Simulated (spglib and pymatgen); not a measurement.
**Yb2Ga structure problem**

Data:

```cif
data_Ga4Yb8
_chemical_formula_sum 'Yb8 Ga4'
_space_group_name_H-M_alt 'P 1'
_space_group_IT_number 1
_cell_length_a 6.95054
_cell_length_b 5.07411
_cell_length_c 9.45971
_cell_angle_alpha 90.000
_cell_angle_beta 90.000
_cell_angle_gamma 90.000
loop_
_space_group_symop_operation_xyz
  'x, y, z'
loop_
_atom_site_label
_atom_site_type_symbol
_atom_site_fract_x
_atom_site_fract_y
_atom_site_fract_z
_atom_site_occupancy
Yb1 Yb 0.33008 0.25000 0.42996 1
Yb2 Yb 0.66992 0.75000 0.57004 1
Yb3 Yb 0.16992 0.75000 0.92996 1
Yb4 Yb 0.83008 0.25000 0.07004 1
Yb5 Yb 0.47584 0.25000 0.80498 1
Yb6 Yb 0.52416 0.75000 0.19502 1
Yb7 Yb 0.02416 0.75000 0.30498 1
Yb8 Yb 0.97584 0.25000 0.69502 1
Ga1 Ga 0.76893 0.25000 0.39350 1
Ga2 Ga 0.23107 0.75000 0.60650 1
Ga3 Ga 0.73107 0.75000 0.89350 1
Ga4 Ga 0.26893 0.25000 0.10650 1
```

### Question
Determine the space group and list the independent atoms.

### Answer
Orthorhombic, point group mmm, Pearson symbol oP12; the primitive cell holds 12 atoms. Sites, in one of the equivalent choices of origin:

Space group Pnma (No. 62); a = 6.9505 Å, b = 5.0741 Å, c = 9.4597 Å, α = 90.00°, β = 90.00°, γ = 90.00°

| atom | site | symmetry | x | y | z |
|---|---|---|---|---|---|
| Yb | 4c | .m. | 0.3301 | 0.2500 | 0.4300 |
| Yb | 4c | .m. | 0.0242 | 0.7500 | 0.3050 |
| Ga | 4c | .m. | 0.2689 | 0.2500 | 0.1065 |

Structure: Materials Project mp-1102309, relaxed with DFT. By spglib and pymatgen, symprec 0.01 Å.
